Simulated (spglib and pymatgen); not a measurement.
## K3NbS4 structure problem

Space group Pnma (No. 62); a = 9.3135 Å, b = 10.7553 Å, c = 9.5090 Å, α = 90.00°, β = 90.00°, γ = 90.00°

```json
[
 {"atom": "K", "site": "8d", "symmetry": "1", "x": "0.0598", "y": "0.0450", "z": "0.2878"},
 {"atom": "K", "site": "4c", "symmetry": ".m.", "x": "0.1333", "y": "0.7500", "z": "0.0768"},
 {"atom": "Nb", "site": "4c", "symmetry": ".m.", "x": "0.2864", "y": "0.2500", "z": "0.0122"},
 {"atom": "S", "site": "8d", "symmetry": "1", "x": "0.1656", "y": "0.0743", "z": "0.9480"},
 {"atom": "S", "site": "4c", "symmetry": ".m.", "x": "0.3115", "y": "0.2500", "z": "0.2516"},
 {"atom": "S", "site": "4c", "symmetry": ".m.", "x": "0.0098", "y": "0.2500", "z": "0.5888"}
]
```

Problem. List the spots of the zero-order Laue zone for the beam along [112].

Solution. one of each Friedel pair, out to 0.57 1/Å (kinematic intensities, thin crystal, no double diffraction; above 0.5 % of the strongest):

| hkl | g (1/Å) | d (Å) | I (%) |
|---|---|---|---|
| 1 1 -1 | 0.177 | 5.658 | 73 |
| 2 0 -1 | 0.239 | 4.182 | 12 |
| 2 -2 0 | 0.284 | 3.520 | 100 |
| 1 -3 1 | 0.317 | 3.156 | 4.8 |
| 3 -1 -1 | 0.351 | 2.846 | 72 |
| 2 2 -2 | 0.353 | 2.829 | 20 |
| 1 3 -2 | 0.365 | 2.736 | 34 |
| 3 1 -2 | 0.396 | 2.527 | 59 |
| 0 4 -2 | 0.427 | 2.340 | 3.1 |
| 2 -4 1 | 0.442 | 2.262 | 2.1 |
| 4 -2 -1 | 0.480 | 2.085 | 13 |
| 1 -5 2 | 0.521 | 1.918 | 9.3 |
| 3 3 -3 | 0.530 | 1.886 | 41 |
| 2 4 -3 | 0.533 | 1.877 | 13 |
| 4 2 -3 | 0.564 | 1.772 | 1.6 |
| 4 -4 0 | 0.568 | 1.760 | 11 |

Coordinates from mp-18383 of the Materials Project (computed, not measured). By spglib and pymatgen, symprec 0.01 Å.
